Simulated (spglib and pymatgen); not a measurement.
```cif
data_Co2Li8O12Te2
_chemical_formula_sum 'Li8 Co2 Te2 O12'
_space_group_name_H-M_alt 'C2'
_space_group_IT_number 5
_space_group_name_Hall 'C 2y'
_cell_length_a 5.26322
_cell_length_b 9.02979
_cell_length_c 5.22753
_cell_angle_alpha 90.000
_cell_angle_beta 110.630
_cell_angle_gamma 90.000
loop_
_space_group_symop_operation_xyz
  'x, y, z'
  '-x, y, -z'
  'x+1/2, y+1/2, z'
  '-x+1/2, y+1/2, -z'
loop_
_atom_site_label
_atom_site_type_symbol
_atom_site_symmetry_multiplicity
_atom_site_Wyckoff_symbol
_atom_site_fract_x
_atom_site_fract_y
_atom_site_fract_z
_atom_site_occupancy
Li1 Li 2 b 0.50000 0.32875 0.50000 1
Li2 Li 2 b 0.50000 0.66979 0.50000 1
Li3 Li 2 b 0.50000 0.00160 0.50000 1
Li4 Li 2 a 0.00000 0.66606 0.00000 1
Co1 Co 2 a 0.00000 0.33434 0.00000 1
Te1 Te 2 a 0.00000 0.00023 0.00000 1
O1 O 4 c 0.23603 0.84752 0.23381 1
O2 O 4 c 0.22468 0.15563 0.23576 1
O3 O 4 c 0.27117 0.49647 0.22412 1
```

### Question
Treat the ions as point charges Li +1, Co +2, Te +6, O -2: what are the Madelung potentials and the lattice sum per formula unit?

### Answer
Ewald energy -377.04 eV per Li4CoTeO6 (-36378 kJ/mol). Potentials: Li (2b at 0.500, 0.329, 0.500) -16.22 V, Li (2b at 0.500, 0.670, 0.500) -16.32 V, Li (2b at 0.500, 0.002, 0.500) -15.95 V, Li (2a) -14.29 V, Co (2a) -22.78 V, Te (2a) -56.75 V, O (4c at 0.236, 0.848, 0.234) 25.25 V, O (4c at 0.225, 0.156, 0.236) 25.36 V, O (4c at 0.271, 0.496, 0.224) 25.69 V (zero of potential: the cell average). This is the point-charge term alone, without repulsion, polarisation or covalency.

The structure is the DFT-relaxed one (GGA, GGA+U or r2SCAN) of Materials Project entry mp-1222462. Analysis: spglib and pymatgen, 0.01 Å.
